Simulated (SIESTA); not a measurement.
SIESTA 5.4.2, DFT, PBE, numerical atomic orbitals DZP, PseudoDojo PBE standard norm-conserving (rewritten from UPF to PSML): Zr5Ge3, atoms displaced (from the phase in space group 193, mp-17706) (Ge6Zr10), 16 atoms. Basis and mesh were picked for this test and aren't claimed converged.

* **cell**: 8.08, 8.08, 5.62 Å; 90, 90, 120°
* **distance to the nearest atom**: 2.69 to 2.78 Å
* **task**: scf
* **k mesh**: 4×4×4
* **PAO.BasisSize**: DZP
* **PAO.EnergyShift**: 0.01 Ry
* **MeshCutoff**: 300 Ry
* **ElectronicTemperature**: 300 K
* **MaxSCFIterations**: 200
* **SCF.DM.Tolerance**: 0.0001
* **Diag.ParallelOverK**: true
* **SolutionMethod**: diagon (default)
* **Diag.Algorithm**: Divide-and-Conquer (default)
* **SCF.H.Tolerance**: 0.001 eV (default)
* **SCF.Mixer.Variant**: stable (default)
* **k-points**: 44
* **basis orbitals**: 298
* **electrons**: 204
* **real-space mesh**: 80×80×60

Settings of this run: SCF.Mixer.Method = Pulay, SCF.Mixer.Weight = 0.02, SCF.Mixer.History = 6, SCF.Mix = Hamiltonian, SCF.Mixer.Restart = 0; 2 ranks.

```tsv
iteration	FreeEng (eV)	dDmax	dHmax (eV)
1	-28351.062122	1.348966	6.609733
2	-28352.245119	0.018482	6.066722
3	-28356.557328	0.113600	2.853747
4	-28350.849905	0.155218	6.147440
5	-28357.992126	0.139457	1.349932
6	-28357.168109	0.033858	2.254869
7	-28358.224015	0.077641	0.890634
8	-28357.863794	0.043187	1.296850
9	-28358.327529	0.049372	0.182730
10	-28358.329042	0.007519	0.220985
11	-28358.332572	0.004959	0.073881
12	-28358.334137	0.002242	0.043973
13	-28358.334425	0.000739	0.041906
14	-28358.334582	0.000388	0.040359
15	-28358.334689	0.000968	0.033877
16	-28358.334853	0.000418	0.025171
17	-28358.334937	0.000145	0.022403
18	-28358.335163	0.000686	0.013899
19	-28358.335200	0.000385	0.008603
20	-28358.335203	0.000058	0.008022
21	-28358.335219	0.000439	0.004347
22	-28358.335220	0.000080	0.004471
23	-28358.335229	0.000150	0.005149
24	-28358.335232	0.000055	0.005069
25	-28358.335237	0.000138	0.004557
26	-28358.335238	0.000069	0.004761
27	-28358.335239	0.000093	0.004056
28	-28358.335240	0.000065	0.003179
29	-28358.335241	0.000145	0.001887
30	-28358.335242	0.000013	0.001750
31	-28358.335242	0.000053	0.001090
32	-28358.335242	0.000008	0.000963
```

It converged after 32 SCF iterations.

**Question.** Which change of one setting makes this cycle converge in far fewer steps?

**Answer.** Several could match; the one computed here: SCF.Mixer.Weight = 0.25 (14 SCF iterations) or SCF.Mixer.Weight = 0.35 (15 SCF iterations), all else kept. The other changes of this size gave: SCF.Mixer.Weight = 0.8 (40). The first change moves the result by: energy equal as printed, forces (largest component) 0.27 meV/Å, pressure 0.0012 GPa. Counts are of single runs.
